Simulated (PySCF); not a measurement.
Gas-phase reaction: 2 CH3SiH2 + C3H6 (propylene) ⇌ (CH3)2Si + (CH3)3SiH

Method: PySCF energies plus ideal-gas RRHO corrections (1 bar). † marks an energy on the PBE0/def2-TZVP geometry and frequencies; other levels use their own. CCSD(T) freezes the core. Open shells (unrestricted): CH3SiH2 (multiplicity 2); the rest are closed-shell singlets. B3LYP is the form with VWN-RPA correlation. No R ln 2 is added for the mirror-image form of (CH3)2Si. CH3SiH2, (CH3)2Si: computed as isolated molecules; such fragments, hydroxides, amides, oligomers or adducts are transient or little studied in the gas. CCSD(T) isn't extrapolated to the basis-set limit. The harmonic model lacks anharmonicity and excited electronic states, which grow with temperature; levels with a mode under 35 cm⁻¹ are left out. Internal rotation in CH3SiH2, C3H6 (propylene), (CH3)2Si, (CH3)3SiH is treated as a harmonic vibration of one conformer, which makes the entropy rough.

```
level               ΔE electronic, kJ  ΔH°(298 K), kJ  ΔS°(298 K), J/K  ΔG°(800 K), kJ
------------------  -----------------  --------------  ---------------  --------------
B3LYP/def2-TZVP†                 -290            -272             -172            -138
BLYP/def2-TZVP†                  -278            -259             -172            -125
CCSD(T)/def2-SVP†                -285            -266             -172            -133
HF/def2-TZVP†                    -210            -192             -172             -58
M06-2X/def2-TZVP†                -322            -303             -172            -170
PBE/def2-TZVP†                   -298            -279             -172            -146
PBE0/def2-SVP†                   -297            -278             -172            -144
PBE0/def2-TZVP                   -304            -285             -172            -151
r2SCAN/def2-TZVP†                -293            -274             -172            -140
ωB97M-V/def2-TZVP†               -346            -327             -172            -194
ωB97X-V/def2-TZVP†               -330            -311             -172            -177
```
ΔH° is lowest at ωB97M-V/def2-TZVP† and highest at HF/def2-TZVP†. No reference value is set beside these.
